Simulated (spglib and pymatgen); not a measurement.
Space group I4/mmm (No. 139); a = 4.271 Å, b = 4.271 Å, c = 10.177 Å, α = 90.00°, β = 90.00°, γ = 90.00°

```tsv
atom	site	symmetry	x	y	z
Gd	2a	4/mmm	0.0000	0.0000	0.0000
Si	4e	4mm	0.0000	0.0000	0.3871
Au	4d	-4m2	0.0000	0.5000	0.2500
```

Task: List the strongest reflections for Fe Kα radiation (λ = 1.93735 Å).

Result: Simulated powder pattern, Fe Kα, λ = 1.93735 Å (kinematic, ideal powder, no thermal factors, no anomalous dispersion; the 30 strongest lines at most, above 1 %, up to 2θ = 90°):

| 2θ (°) | I/Imax (%) | hkl |
|---|---|---|
| 21.95 | 23 | (002) |
| 28.48 | 11 | (101) |
| 37.42 | 8.0 | (110) |
| 42.78 | 12 | (103) |
| 43.80 | 100 | (112) |
| 44.76 | 19 | (004) |
| 53.96 | 33 | (200) |
| 58.94 | 7.6 | (202) |
| 59.72 | 12 | (114) |
| 62.14 | 3.0 | (211) |
| 63.64 | 4.7 | (105) |
| 69.66 | 1.6 | (006) |
| 71.19 | 5.5 | (213) |
| 72.63 | 19 | (204) |
| 79.82 | 11 | (220) |
| 81.84 | 16 | (116) |
| 84.01 | 3.1 | (222) |
| 88.14 | 4.2 | (215) |

Structure: Materials Project mp-22615, relaxed with DFT. Worked out with spglib and pymatgen to 0.01 Å.
